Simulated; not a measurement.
Output of an unnamed-code run (abridged):

```
WARN the atoms were moved onto the symmetric positions of the space group found under crystal.symmetry.tolerance 1.0e-5 (fractional …
WARN dft: RAYON_NUM_THREADS=1 ignored (pool sized by the plan → 1); use --threads N
scf.n_bands auto-derived: 146 (N_el = 238.0; filled up to band 119; 143 by the electrons, moments and atoms)
Pseudopotentials: kind: paw
Pseudopotential: La, paw, valence charge 11
Pseudopotential: Cu, paw, valence charge 19
Pseudopotential: Bi, paw, valence charge 15
Crystal: 18 atoms, lattice volume = 561.376 Å³
Basis set: ecut = 420 eV, 10931 PW (Γ), exchange–correlation on 144×144×90 points (8 copies of the dense FFT grid, shifted against one another)
Bands: 146, of which v1, the nominal top of the filled ones, is band 119 counted from 1 (118 counted from 0)
Symmetry: 24 space group operations
Space group: P63/mcm (ITA 193), of the structure as read, at distance tolerance 8.2e-5 Å
k-points: 12 of 80
PAW frozen core: La, regenerated for the run's functional, and the local potential with it
PAW frozen core: Cu, regenerated for the run's functional, and the local potential with it
PAW frozen core: Bi, regenerated for the run's functional, and the local potential with it
Initial density: superposition of atomic densities (neutral atoms: chi_scale 0, normalization atom), corrected by the library's trained network
Initial wavefunctions: pseudopotential atomic-orbital guess
Eigensolver: davidson
Functional: x = pbesol(κ = 0.804, μ = 0.12345679012345678), c = pbesol(β = 0.046)
SCF iter   1: F=—  HF=-148256.756514 eV  |F-HF|=—  |Δ(HF+E_count)|=         —  Δρ=7.24e-3  dr2=3.08e-1  ethr=1.77e-3  ⟨swp⟩=7.2  Hψ=8425  notcnv=0
all-band conjugate gradients solve this SCF's bands
preconditioner: auto → Kerker (q_TF=auto, 2.365 Å⁻¹)
SCF iter   2: F=—  HF=-148256.775891 eV  |F-HF|=—  |Δ(HF+E_count)|=   1.94e-2  Δρ=8.42e-3  dr2=2.47e-1  ethr=1.30e-4  ⟨swp⟩=2.6  Hψ=3785  notcnv=0
SCF iter   3: F=—  HF=-148256.728585 eV  |F-HF|=—  |Δ(HF+E_count)|=   4.73e-2  Δρ=2.11e-3  dr2=2.97e-2  ethr=1.04e-4  ⟨swp⟩=2.1  Hψ=3460  notcnv=0
SCF iter   4: F=—  HF=-148256.725321 eV  |F-HF|=—  |Δ(HF+E_count)|=   3.26e-3  Δρ=5.44e-4  dr2=2.03e-3  ethr=1.25e-5  ⟨swp⟩=2.0  Hψ=3241  notcnv=0
SCF iter   5: F=—  HF=-148256.725192 eV  |F-HF|=—  |Δ(HF+E_count)|=   1.28e-4  Δρ=1.16e-4  dr2=1.41e-4  ethr=8.55e-7  ⟨swp⟩=2.2  Hψ=2573  notcnv=0
SCF iter   6: F=—  HF=-148256.725187 eV  |F-HF|=—  |Δ(HF+E_count)|=   5.80e-6  Δρ=4.52e-5  dr2=7.80e-6  ethr=5.92e-8  ⟨swp⟩=2.2  Hψ=3150  notcnv=0
SCF iter   7: F=—  HF=-148256.724962 eV  |F-HF|=—  |Δ(HF+E_count)|=   2.25e-4  Δρ=2.96e-5  dr2=4.17e-6  ethr=3.28e-9  ⟨swp⟩=2.8  Hψ=2536  notcnv=0
SCF iter   8: F=—  HF=-148256.724962 eV  |F-HF|=—  |Δ(HF+E_count)|=   3.67e-7  Δρ=3.12e-6  dr2=2.59e-7  ethr=1.75e-9  ⟨swp⟩=2.0  Hψ=2045  notcnv=0
SCF iter   9: F=-148256.724961 eV  HF=-148256.724962 eV  |F-HF|=2.90e-8  |Δ(HF+E_count)|=   2.94e-9  Δρ=3.14e-6  dr2=4.06e-8  ethr=4.20e-11  ⟨swp⟩=14.2  Hψ=8190  notcnv=0
SCF 1 converged in 9 iterations: F = -148256.724961 eV  dr2 = 4.06e-8
SCF converged after 9 iterations
Free energy (F): -148256.724961 eV
Harris-Foulkes:  -148256.724962 eV  (|F-HF|=2.90e-8)
Internal energy: -148255.553855 eV  (E = F + TS)
E sigma→0 (E₀):  -148256.139408 eV
Entropy (-TS):   -1.171106 eV (-65.061 meV/atom)
Fermi energy:    11.819334 eV
--- Per-component energies (eV) ---
  E_band       = -1732.206457
  E_kinetic    = 4350.509888
  E_local      = -24669.131080  (includes V_loc(G=0)·N_el)
  E_nonlocal   = 5111.176011
  E_hartree    = 9659.593643
  E_xc         = -2457.856795
  E_vxc        = -2562.802977  (∫ρ·V_xc dr)
  E_paw        = -119604.233145  (= ΣΔE_a)
  E_vpaw       = -3281.116696  (= ΣTr[D̂ρ^β])
  E_aug_tail   = -0.002265  (compensation charges beyond the density's cutoff)
  E_ewald      = -20648.256124
  E_core_change = 2.646012  (= ΣΔE_core)
  E_smearing   = -1.171106  (= −TS)
  E_closure    = -0.000000  (closes the sum)
  Σ components = -148256.724961   (vs F -148256.724961, Δ=0.00e0)
--- Forces (eV/Å), atoms counted from 1 ---
  atom   1  La     0.00000000     0.00000000     0.00000000
  atom   2  La     0.00000000    -0.00000000    -0.00000000
  atom   3  La     0.00000000    -0.00000000    -0.00000000
  atom   4  La    -0.00000000     0.00000000     0.00000000
  atom   5  La     0.12791774     0.00000000     0.00000000
  atom   6  La    -0.12791774     0.00000000    -0.00000000
  atom   7  La     0.06395887     0.11078001     0.00000000
  atom   8  La    -0.06395887    -0.11078001    -0.00000000
  atom   9  La    -0.06395887     0.11078001     0.00000000
  atom  10  La     0.06395887    -0.11078001    -0.00000000
  atom  11  Cu     0.00000000    -0.00000000     0.00000000
  atom  12  Cu    -0.00000000     0.00000000     0.00000000
  atom  13  Bi    -0.07512447    -0.00000000    -0.00000000
  atom  14  Bi     0.07512447     0.00000000     0.00000000
  atom  15  Bi    -0.03756223    -0.06505970    -0.00000000
  atom  16  Bi     0.03756223     0.06505970     0.00000000
  atom  17  Bi     0.03756223    -0.06505970    -0.00000000
  atom  18  Bi    -0.03756223     0.06505970     0.00000000
  max |Σ_I F_I| component: 8.33e-17 eV/Å
--- Stress (GPa, compression-positive) ---
       -2.238051       0.000000       0.000000
        0.000000      -2.238051      -0.000000
        0.000000      -0.000000      -1.770873
  P = ⅓ Tr σ = -2.0823 GPa (-20.823 kbar)
  The stress holds the Pulay correction. Without it, at fixed plane waves, as pw.x and ABINIT print it: P = -2.0960 GPa
--- Band table (eV; the first three rows and the last of 12) ---
  k-point 0: bands = ["-100.5787", "-100.5786", "-58.1140", "-58.1140", "-58.1139", "-58.1139", "-58.0854", "-58.0839", "-21.0803", "-21.0449", "-21.0329", "-21.0329", "-21.0170", "-21.0170", "-21.0156", "-21.0146", "-20.8315", "-20.8315", [...]
  k-point 1: bands = ["-100.5787", "-100.5786", "-58.1140", "-58.1140", "-58.1139", "-58.1139", "-58.0853", "-58.0841", "-21.0688", "-21.0314", "-21.0314", "-21.0252", "-21.0194", "-21.0185", "-21.0185", "-21.0032", "-20.8526", "-20.8521", [...]
  k-point 2: bands = ["-100.5786", "-100.5786", "-58.1139", "-58.1139", "-58.1139", "-58.1139", "-58.0849", "-58.0844", "-21.0472", "-21.0302", "-21.0273", "-21.0273", "-21.0224", "-21.0224", "-20.9730", "-20.9639", "-20.9071", "-20.9043", [...]
  k-point 11: bands = ["-100.5786", "-100.5786", "-58.1139", "-58.1139", "-58.1139", "-58.1139", "-58.0849", "-58.0844", "-21.0396", "-21.0324", "-21.0304", "-21.0275", "-21.0247", "-21.0243", "-20.9691", "-20.9659", "-20.9062", "-20.9052", [...]
```

The structure:

```
CELL_PARAMETERS angstrom
      9.82389     0.00000     0.00000
     -4.91195     8.50774     0.00000
      0.00000     0.00000     6.71671
ATOMIC_POSITIONS crystal
  La 0.33333 0.66667 0.50000
  La 0.66667 0.33333 0.50000
  La 0.66667 0.33333 0.00000
  La 0.33333 0.66667 0.00000
  La 0.74064 0.00000 0.25000
  La 0.25936 0.00000 0.75000
  La 0.74064 0.74064 0.75000
  La 0.25936 0.25936 0.25000
  La 0.00000 0.74064 0.25000
  La 0.00000 0.25936 0.75000
  Cu 0.00000 0.00000 0.50000
  Cu 0.00000 0.00000 0.00000
  Bi 0.38454 0.00000 0.25000
  Bi 0.61546 0.00000 0.75000
  Bi 0.38454 0.38454 0.75000
  Bi 0.61546 0.61546 0.25000
  Bi 0.00000 0.38454 0.25000
  Bi 0.00000 0.61546 0.75000
```

### Question
What input produced this log?

### Answer
Other spellings and defaults could give the same log, and not every line can be read from it. The input that was run (DFT, PBEsol, plane waves, default PAW files made with PBE):

Input for a build of the unnamed code from before 0.2:
```yaml
# La5CuBi3
crystal:
  lattice:
    - [9.82389000, 0.00000000, 0.00000000]
    - [-4.91194500, 8.50773800, 0.00000000]
    - [0.00000000, 0.00000000, 6.71671000]
  atoms:
    - { symbol: La, position: [0.33333300, 0.66666700, 0.50000000] }
    - { symbol: La, position: [0.66666700, 0.33333300, 0.50000000] }
    - { symbol: La, position: [0.66666700, 0.33333300, 0.00000000] }
    - { symbol: La, position: [0.33333300, 0.66666700, 0.00000000] }
    - { symbol: La, position: [0.74064000, 0.00000000, 0.25000000] }
    - { symbol: La, position: [0.25936000, 0.00000000, 0.75000000] }
    - { symbol: La, position: [0.74064000, 0.74064000, 0.75000000] }
    - { symbol: La, position: [0.25936000, 0.25936000, 0.25000000] }
    - { symbol: La, position: [0.00000000, 0.74064000, 0.25000000] }
    - { symbol: La, position: [0.00000000, 0.25936000, 0.75000000] }
    - { symbol: Cu, position: [0.00000000, 0.00000000, 0.50000000] }
    - { symbol: Cu, position: [0.00000000, 0.00000000, 0.00000000] }
    - { symbol: Bi, position: [0.38454000, 0.00000000, 0.25000000] }
    - { symbol: Bi, position: [0.61546000, 0.00000000, 0.75000000] }
    - { symbol: Bi, position: [0.38454000, 0.38454000, 0.75000000] }
    - { symbol: Bi, position: [0.61546000, 0.61546000, 0.25000000] }
    - { symbol: Bi, position: [0.00000000, 0.38454000, 0.25000000] }
    - { symbol: Bi, position: [0.00000000, 0.61546000, 0.75000000] }
basis:
  ecutwfc: 420.0 eV
kpoints:
  mp_grid: { grid: [4, 4, 5] }
hamiltonian:
  xc: pbesol
  pseudopotentials: { kind: paw }
scf:
  occupations: { method: fermi_dirac, width: 0.136 eV }
output:
  forces: true
  eigenvalues: true
  stress: true
```

The starting cell comes from a database of computed structures (which also holds hypothetical and non-ambient phases and stackings), without a prior relaxation at this level. Spin-orbit coupling is off. Spin polarisation is off. The unnamed code's pressure includes its estimate of the finite-basis (Pulay) stress.

The unnamed code is a quantum-chemistry and plane-wave program.
